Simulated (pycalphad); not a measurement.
Freezing of Mg-Cu alloys with rising Cu

Computed with pycalphad from the COST 507 light-alloy database (1999), at 1 atm. The data set is of 1999 and partly superseded. Amounts are mole fractions of atoms.

Scheil-Gulliver runs (no diffusion in the solid, steps of 2 K) beside full equilibrium.

| alloy | liquidus (K) | Scheil, half solid (K) | Scheil, 80 % solid (K) | Scheil, invariant end (K) | liquid left at that end | equilibrium solidus (K) |
|---|---|---|---|---|---|---|
| Mg-9.175Cu (wt.%) | (withheld) | (withheld) | at the invariant end | 760 | (withheld) | 760 |
| Mg-24.74Cu (wt.%) | 818 | at the invariant end | at the invariant end | 760 | 0.69 | 760 |
| Mg-42.94Cu (wt.%) | 807 | at the invariant end | at the invariant end | 760 | 0.64 | 760 |
| Mg-67.88Cu (wt.%) | 889 | at the invariant end | at the invariant end | 825 | 0.83 | 826 |

Fill in the missing entries.


- Mg-9.175Cu (wt.%), liquidus (K): 891
- Mg-9.175Cu (wt.%), Scheil, half solid (K): 857
- Mg-9.175Cu (wt.%), liquid left at that end: 0.23
